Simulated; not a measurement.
Worked example: relaxation of cell and atoms of TaGe (P1, 2 atoms in the cell).

Level of theory: LDA (PW92), default PAW files made with PBE (plane waves).

```
TaGe
1.0
    0.00000     2.83697     2.83697
    2.83697     0.00000     2.83697
    2.83697     2.83697     0.00000
Ge Ta
1 1
Direct
  0.00604   0.00202   0.99999
  0.49396   0.49798   0.50001
```

Reference input (self-consistent single point, DFT, LDA (PW92), plane waves, default PAW files made with PBE): basis.ecutwfc = 420 eV; kpoints.mp_grid.grid = 5 5 5; hamiltonian.xc = lda; hamiltonian.pseudopotentials = {kind: paw} (the program's default PAW files); scf.occupations.method = cold; scf.occupations.width = 0.2 eV. This run's input differs from it in these lines:

```diff
@@ -17,2 +17,4 @@
   occupations: { method: cold, width: 0.2 eV }
+relax:
+  cell: {}
 output:
```

The program printed (abridged):

```
   [... SCF lines of the steps left out ...]
relax step   1: F+E_penalty+E_count = -13897.05367545 eV  Δ(F+E_penalty+E_count) = +0.000e0 eV  max|allowed force component| = 1.364e-1 eV/Å  Δτ_max = 0.0000 Å  P = -26.476 GPa  Ω = 45.666 Å³  (5 SCF iters, dr2 threshold 1.00e-7 eV, accepted)
relax step   2: F+E_penalty+E_count = -13897.96955842 eV  Δ(F+E_penalty+E_count) = -9.159e-1 eV  max|allowed force component| = 1.355e-1 eV/Å  Δτ_max = 0.0161 Å  P = -17.664 GPa  Ω = 39.309 Å³  energy of the carried Pulay correction = +1.075e-3 eV  [...]
   [... lines left out ...]
relax step   5: F+E_penalty+E_count = -13898.28443599 eV  Δ(F+E_penalty+E_count) = -3.210e-4 eV  max|allowed force component| = 1.815e-3 eV/Å  Δτ_max = 0.0000 Å  P = -0.020 GPa  Ω = 34.318 Å³  energy of the carried Pulay correction = +2.039e-3 eV  [...]
relax step   6: F+E_penalty+E_count = -13898.28278420 eV  Δ(F+E_penalty+E_count) = +1.652e-3 eV  max|allowed force component| = 1.823e-3 eV/Å  Δτ_max = 0.0000 Å  P = -0.032 GPa  Ω = 34.318 Å³  stress off target by 3.99e-2 GPa  SCF on the basis [...]
basis re-selected at this cell: Δ(F+E_penalty+E_count) = +1.652e-3 eV, ΔP = -0.012 GPa vs the last step
Stability not checked (fill_not_monotonic)
Free energy (F): -13898.282784 eV
Internal energy: -13898.281593 eV  (E = F + TS)
E sigma→0 (E₀):  -13898.282387 eV
Entropy (-TS):   -0.001191 eV (-0.596 meV/atom)
Fermi energy:    16.038300 eV
--- Forces (eV/Å), atoms counted from 1 ---
  atom   1  Ge    -0.00044720    -0.00135374    -0.00182334
   [... lines left out ...]
  cell:  # Å, volume = 34.3178 Å³
    - [-0.0007314620096379046, 2.5780432550133825, 2.57808801246836]
    - [2.5788022647971065, -0.001542308280311111, 2.578898858739033]
    - [2.5789025913231023, 2.5789544278100514, -0.0016426348063068124]
  atoms:
    - { symbol: Ge, position: [2.1880317778225135e-5, 7.3466990460476715e-6, -1.688155588812665e-7] }
    - { symbol: Ta, position: [0.4999781196822219, 0.49999265330095394, 0.5000001688155589] }
```

The run converged. 

Summary of the result:
Free energy E − TS (on the zero of these files): -13898.2828 eV
Fermi level (on the code's own zero): 16.04 eV
Pressure: -0.03 GPa
Largest force (vector length): 0.002 eV/Å
Final cell: a = 3.646 Å, b = c = 3.647 Å, α = 60.04°, β = γ = 60.03°
Final volume per atom: 17.16 Å³
Relaxation steps: 6

The starting cell was generated: these elements placed on a structure prototype, without a prior relaxation; it need not be a known phase or ordering of this composition. Its atoms were displaced at random. Spin polarisation is off. The program's pressure includes its estimate of the finite-basis (Pulay) stress.

Cost on one core of a shared machine: roughly 40 s.

Keys are those of the program.
